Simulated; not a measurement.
# Which settings does a film's induced dipole need? ZnF2 (110); BaZrO3 (001), ZrO2 faces; NaI (001); and others

Insulating films are put in a field, and one input is changed at a time (r2SCAN brings its own, higher cutoff). Which short cuts are safe at the 1 % level, and how do they compare with the choice of functional?

**Method.** Plane waves with PAW datasets (the program's set soft_2). Unrelaxed symmetric films; the reference is PBE at the default cutoff, the mesh listed, 18 Å of vacuum, 0.1 V/Å and an SCF threshold of 1e-10 eV. It gives the electronic response, atoms held, as p/(ε₀AE) in Å: induced dipole p over cell area A and outer field E, the thickness of a perfect conductor with that dipole. The other columns give the change in per cent.

Results:

| film | mesh | reference (Å) | 250 eV | 2×2 mesh (2×1 if oblong) | 10 Å vacuum | 0.3 V/Å | threshold 1e-4 | threshold 1e-6 | LDA | r2SCAN |
| --- | --- | --- | --- | --- | --- | --- | --- | --- | --- | --- |
| ZnF2 (110) | 8×4 | 6.27 | −2.1 | +1.8 | 0.0 | 0.0 | −0.3 | 0.0 | +1.2 | −4.2 |
| BaZrO3 (001), ZrO2 faces | 6×6 | 9.07 | +0.3 | +0.9 | −0.1 | +0.1 | −0.6 | −0.1 | +0.1 | −2.2 |
| NaI (001) | 6×6 | 11.73 | +0.1 | +1.4 | −0.1 | +0.1 | 0.0 | 0.0 | +0.8 | −2.8 |
| KMgF3 (001), KF faces | 8×8 | 5.56 | −0.6 | +0.2 | 0.0 | 0.0 | 0.0 | 0.0 | +1.1 | −3.7 |

**Answer.** Within 1 % on every film: 10 Å vacuum, 0.3 V/Å, threshold 1e-4 and threshold 1e-6. The riskiest is “250 eV”, off by up to 2.1 % (ZnF2 (110)). LDA moves the result by +0.1 to +1.2 % and r2SCAN by −4.2 to −2.2 %. So the step from PBE to r2SCAN outweighs every short cut, by the largest changes.

What the numbers leave out: Occupations are fixed; runs at Γ alone were made too and are not listed, nor are films whose bands come near to overlapping. An ε taken from such thicknesses carries their relative error times about ε − 1. Perovskites are taken as ideal cubic. Each short cut was tried alone. The table is a selection: not every member that was run is listed.

Wall times in the study that this comes from, which may hold more runs than are used here (SCF), on shared hosts:

| level | formula | atoms | k-mesh | cutoff | hardware | runs | wall time |
| --- | --- | --- | --- | --- | --- | --- | --- |
| PBE | ZnF2 | 18 | 1×1×1 to 16×8×1 | 250 eV to 1500 eV | 4 threads of Intel Xeon Platinum 8559C (Emerald Rapids) | 19 | 1.7 s to 2.2 min each |
| LDA | ZnF2 | 18 | 8×4×1 | 420 eV | 4 threads of Intel Xeon Platinum 8559C (Emerald Rapids) | 1 | 18 s |
| r2SCAN | ZnF2 | 18 | 8×4×1 | 500 eV | 4 threads of Intel Xeon Platinum 8559C (Emerald Rapids) | 1 | 30 s |
| PBE | Ba2Zr3O8 | 13 | 1×1×1 to 12×12×1 | 250 eV to 1380 eV | 4 threads of Intel Xeon Platinum 8488C (Sapphire Rapids) | 19 | 2.4 to 63 s each |
| LDA | Ba2Zr3O8 | 13 | 6×6×1 | 420 eV | 4 threads of Intel Xeon Platinum 8488C (Sapphire Rapids) | 1 | 13 s |
| r2SCAN | Ba2Zr3O8 | 13 | 6×6×1 | 500 eV | 4 threads of Intel Xeon Platinum 8488C (Sapphire Rapids) | 1 | 20 s |
| PBE | NaI | 10 | 1×1×1 to 12×12×1 | 250 eV to 1440 eV | 4 threads of Intel Xeon Platinum 8488C (Sapphire Rapids) | 19 | 1.3 to 40 s each |
| LDA | NaI | 10 | 6×6×1 | 420 eV | 4 threads of Intel Xeon Platinum 8488C (Sapphire Rapids) | 1 | 11 s |
| r2SCAN | NaI | 10 | 6×6×1 | 500 eV | 4 threads of Intel Xeon Platinum 8488C (Sapphire Rapids) | 1 | 27 s |
| PBE | K3Mg2F7 | 12 | 1×1×1 to 16×16×1 | 250 eV to 1500 eV | 4 threads of Intel Xeon Platinum 8259CL at 2.50GHz (Skylake/Cascade Lake) | 19 | 1.6 to 89 s each |
| LDA | K3Mg2F7 | 12 | 8×8×1 | 420 eV | 4 threads of Intel Xeon Platinum 8259CL at 2.50GHz (Skylake/Cascade Lake) | 1 | 14 s |
| r2SCAN | K3Mg2F7 | 12 | 8×8×1 | 500 eV | 4 threads of Intel Xeon Platinum 8259CL at 2.50GHz (Skylake/Cascade Lake) | 1 | 31 s |
